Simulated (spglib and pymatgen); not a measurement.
## Ba5As3: a form to analyse

```cif
data_As6Ba10
_chemical_formula_sum 'Ba10 As6'
_space_group_name_H-M_alt 'P63/mcm'
_space_group_IT_number 193
_space_group_name_Hall '-P 6c 2'
_cell_length_a 9.54817
_cell_length_b 9.54817
_cell_length_c 7.75271
_cell_angle_alpha 90.000
_cell_angle_beta 90.000
_cell_angle_gamma 120.000
loop_
_atom_site_label
_atom_site_type_symbol
_atom_site_symmetry_multiplicity
_atom_site_Wyckoff_symbol
_atom_site_fract_x
_atom_site_fract_y
_atom_site_fract_z
_atom_site_occupancy
Ba1 Ba 6 g 0.25740 0.25740 0.25000 1
Ba2 Ba 4 d 0.33333 0.66667 0.00000 1
As1 As 6 g 0.60766 0.60766 0.25000 1
```

**Question.** List the strongest reflections for Cu Kα radiation (λ = 1.54184 Å).

**Answer.** Simulated powder pattern, Cu Kα, λ = 1.54184 Å (kinematic, ideal powder, no thermal factors, no anomalous dispersion; the 30 strongest lines at most, above 1 %, up to 2θ = 90°):

```csv
2θ (°),d (Å),I/Imax (%),hkl
10.70,8.269,6.5,(1 0 -1 0)
21.49,4.134,9.6,(2 0 -2 0)
21.86,4.065,8.3,(1 1 -2 1)
22.94,3.876,16,(0002)
25.38,3.510,25,(1 0 -1 2)
28.56,3.125,29,(2 1 -3 0)
29.69,3.009,100,(1 1 -2 2)
30.85,2.899,83,(2 1 -3 1)
32.48,2.756,50,(3 0 -3 0)
41.04,2.199,9.6,(3 1 -4 1)
44.58,2.033,23,(2 2 -4 2)
45.55,1.992,28,(2 1 -3 3)
45.98,1.974,7.1,(3 1 -4 2)
46.88,1.938,14,(0004)
49.46,1.843,15,(3 2 -5 1)
50.00,1.824,19,(4 0 -4 2)
50.58,1.804,7.7,(4 1 -5 0)
55.81,1.647,8.6,(2 1 -3 4)
56.23,1.636,6.3,(4 1 -5 2)
58.19,1.585,19,(3 0 -3 4)
59.12,1.563,6.9,(4 2 -6 0)
60.55,1.529,7.9,(3 2 -5 3)
60.90,1.521,9.0,(5 0 -5 2)
63.81,1.459,9.0,(5 1 -6 1)
67.42,1.389,8.6,(2 1 -3 5)
71.43,1.321,5.5,(4 1 -5 4)
73.55,1.288,6.0,(5 1 -6 3)
76.35,1.247,6.6,(1 1 -2 6)
78.65,1.217,6.1,(4 2 -6 4)
86.04,1.130,9.5,(5 3 -8 2)+(7 0 -7 2)
```

Coordinates from mp-10045 of the Materials Project (computed, not measured). Worked out with spglib and pymatgen to 0.01 Å.
